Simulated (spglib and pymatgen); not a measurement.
Space group Fm-3m (No. 225); a = 12.278 Å, b = 12.278 Å, c = 12.278 Å, α = 90.00°, β = 90.00°, γ = 90.00°

| atom | site | symmetry | x | y | z |
|---|---|---|---|---|---|
| Ce | 8c | -43m | 0.2500 | 0.2500 | 0.2500 |
| Si | 24e | 4m.m | 0.0000 | 0.0000 | 0.2632 |
| Pd | 4a | m-3m | 0.0000 | 0.0000 | 0.0000 |
| Pd | 32f | .3m | 0.3835 | 0.3835 | 0.3835 |
| Pd | 48h | m.m2 | 0.0000 | 0.1726 | 0.1726 |

Question: List the strongest reflections for neutron radiation (λ = 1.5401 Å).

Answer: Simulated powder pattern, neutron, λ = 1.5401 Å (kinematic, ideal powder, no thermal factors, coherent scattering alone; the 30 strongest lines at most, above 1 %, up to 2θ = 90°):

| 2θ (°) | I/Imax (%) | hkl |
|---|---|---|
| 20.44 | 4.2 | (220) |
| 32.58 | 9.0 | (420) |
| 35.79 | 13 | (422) |
| 38.04 | 100 | (333)+(511) |
| 41.56 | 45 | (440) |
| 43.56 | 37 | (531) |
| 44.21 | 22 | (600)+(442) |
| 48.57 | 2.5 | (533) |
| 49.17 | 29 | (622) |
| 53.78 | 7.7 | (640) |
| 60.23 | 12 | (800) |
| 61.78 | 3.5 | (733) |
| 62.29 | 6.7 | (644)+(820) |
| 64.30 | 40 | (660)+(822) |
| 65.80 | 28 | (751)+(555) |
| 66.29 | 7.5 | (662) |
| 68.24 | 4.5 | (840) |
| 69.69 | 19 | (911)+(753) |
| 70.17 | 5.7 | (842) |
| 73.49 | 7.3 | (931) |
| 75.83 | 65 | (844) |
| 77.22 | 25 | (933)+(771) |
| 77.68 | 7.1 | (10 0 0)+(860) |
| 79.52 | 3.1 | (862)+(10 2 0) |
| 80.89 | 1.6 | (773)+(951) |
| 81.35 | 4.9 | (666)+(10 2 2) |
| 84.53 | 13 | (953) |
| 84.98 | 4.9 | (10 4 0)+(864) |
| 86.79 | 2.9 | (10 4 2) |
| 88.14 | 14 | (11 1 1)+(775) |

Structure: Materials Project mp-1193751, relaxed with DFT. By spglib and pymatgen, symprec 0.01 Å.
